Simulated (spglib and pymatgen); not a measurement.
Ca4IrO6: a form to analyse

A powder of Ca₄IrO₆ is trigonal.

Simulated powder pattern, Cu Kα, λ = 1.54184 Å (kinematic, ideal powder, no thermal factors, no anomalous dispersion; the 18 strongest lines at most, above 1 %, up to 2θ = 90°):

| 2θ (°) | I/Imax (%) |
|---|---|
| 18.82 | 100 |
| 19.16 | 88 |
| 26.98 | 26 |
| 30.46 | 12 |
| 32.91 | 79 |
| 33.11 | 22 |
| 33.70 | 21 |
| 38.88 | 33 |
| 43.06 | 30 |
| 43.53 | 56 |
| 45.45 | 16 |
| 51.28 | 19 |
| 51.83 | 20 |
| 52.51 | 18 |
| 58.76 | 15 |
| 59.27 | 24 |
| 63.38 | 13 |
| 73.28 | 12 |

Q: What lattice and cell parameters give these lines?

A: Centring R, a = 9.428 Å, b = 9.428 Å, c = 11.253 Å, α = 90.00°, β = 90.00°, γ = 120.00°. Lines: 18.82° (1 1 -2 0), 19.16° (0 1 -1 2), 26.98° (2 0 -2 2), 30.46° (1 1 -2 3), 32.91° (3 0 -3 0), 33.11° (1 2 -3 2), 33.70° (1 0 -1 4), 38.88° (0 2 -2 4), 43.06° (3 1 -4 2), 43.53° (2 1 -3 4), 45.45° (2 2 -4 3), 51.28° (4 1 -5 0), 51.83° (1 3 -4 4), 52.51° (1 1 -2 6), 58.76° (3 3 -6 0), 59.27° (3 2 -5 4), 63.38° (2 2 -4 6), 73.28° (1 4 -5 6)+(4 1 -5 6). The structure behind the pattern has space group R-3c, hexagonal axes (No. 167); the lines alone need not fix it.

Structure: Materials Project mp-4100, relaxed with DFT. Analysis: spglib and pymatgen, 0.01 Å.
